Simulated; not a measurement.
A self-consistent single point of CaF2 (I4mm, 3 atoms in the cell) with the unnamed code.

Level of theory: PBE (plane waves, PAW; the unnamed code).

The change in words: 1 x 1 x 1 supercell, one Ca atom moved by 0.02 angstrom along z. Reference geometry:
```xyz
3
Lattice="0.0000 2.7437 2.7437 2.7437 0.0000 2.7437 2.7437 2.7437 0.0000" Properties=species:S:1:pos:R:3 pbc="T T T"
Ca     0.0000     0.0000     0.0000
F      1.3718     1.3718     1.3718
F      4.1155     4.1155     4.1155
```

Reference input (self-consistent single point, DFT, PBE, plane waves, default PAW files): basis.ecutwfc = 420 eV; kpoints.mp_grid.grid = 8 8 8; hamiltonian.xc = pbe; hamiltonian.pseudopotentials = {kind: paw} (the program's default PAW files); scf.occupations.method = fermi_dirac; scf.occupations.width = 0.02 eV. This run's input differs from it in these lines:

```diff
@@ -6,3 +6,3 @@
   atoms:
-    - { symbol: Ca, position: [0.000000, 0.000000, 0.000000] }
+    - { symbol: Ca, position: [0.003645, 0.003645, -0.003645] }
     - { symbol: F, position: [0.250000, 0.250000, 0.250000] }
```

Output, abridged:

```
SCF iter   1: F=—  HF=-3439.808123 eV  |F-HF|=—  |Δ(HF+E_count)|=         —  Δρ=8.11e-4  dr2=1.63e-4  ethr=1.77e-3  ⟨swp⟩=7.2  Hψ=5940  notcnv=0
all-band conjugate gradients solve this SCF's bands
preconditioner: auto → none
SCF iter   2: F=—  HF=-3439.808514 eV  |F-HF|=—  |Δ(HF+E_count)|=   3.91e-4  Δρ=1.07e-3  dr2=3.49e-4  ethr=6.79e-7  ⟨swp⟩=2.3  Hψ=2327  notcnv=0
SCF iter   3: F=—  HF=-3439.808455 eV  |F-HF|=—  |Δ(HF+E_count)|=   5.89e-5  Δρ=3.91e-4  dr2=5.12e-5  ethr=6.79e-7  ⟨swp⟩=2.0  Hψ=1298  notcnv=0
SCF iter   4: F=—  HF=-3439.808219 eV  |F-HF|=—  |Δ(HF+E_count)|=   2.36e-4  Δρ=6.18e-5  dr2=7.67e-7  ethr=2.13e-7  ⟨swp⟩=2.0  Hψ=1470  notcnv=0
SCF iter   5: F=—  HF=-3439.808223 eV  |F-HF|=—  |Δ(HF+E_count)|=   3.33e-6  Δρ=2.24e-5  dr2=1.35e-7  ethr=3.19e-9  ⟨swp⟩=2.0  Hψ=1652  notcnv=0
SCF iter   6: F=-3439.808223 eV  HF=-3439.808223 eV  |F-HF|=2.18e-8  |Δ(HF+E_count)|=   5.49e-9  Δρ=9.26e-6  dr2=2.77e-8  ethr=4.17e-10  ⟨swp⟩=4.8  Hψ=3699  notcnv=0
SCF 1 converged in 6 iterations: F = -3439.808223 eV  dr2 = 2.77e-8
Free energy (F): -3439.808223 eV
Internal energy: -3439.808223 eV  (E = F + TS)
E sigma→0 (E₀):  -3439.808223 eV
Fermi energy:    6.819174 eV
--- Forces (eV/Å), atoms counted from 1 ---
  atom   1  Ca     0.00000000     0.00000000    -0.08044742
  atom   2  F      0.00000000    -0.00000000     0.04022350
  atom   3  F      0.00000000     0.00000000     0.04022350
--- Stress (GPa, compression-positive) ---
        1.048329       0.000000       0.000000
        0.000000       1.048329       0.000000
        0.000000       0.000000       1.041169
  P = ⅓ Tr σ = 1.0459 GPa (10.459 kbar)
  The stress holds the Pulay correction. Without it, at fixed plane waves, as pw.x and ABINIT print it: P = 0.4789 GPa
```

The run converged in 6 iterations. Against the reference run the free energy is nearly the same (within 1 meV/atom), the pressure moves little (1.03 to 1.05 GPa), the largest force goes from 0.000 to 0.080 eV/Å and the gap on the mesh stays at 7.218 eV.

The starting cell has typed, rounded lattice constants, without a prior relaxation at this level. Its lattice was rescaled by up to half a per cent. For this run, on top of that: 1 x 1 x 1 supercell, one Ca atom moved by 0.02 angstrom along z. The unnamed code's pressure includes its estimate of the finite-basis (Pulay) stress. Without the estimate this run gives 0.48 GPa.

Keys are those of the unnamed code.
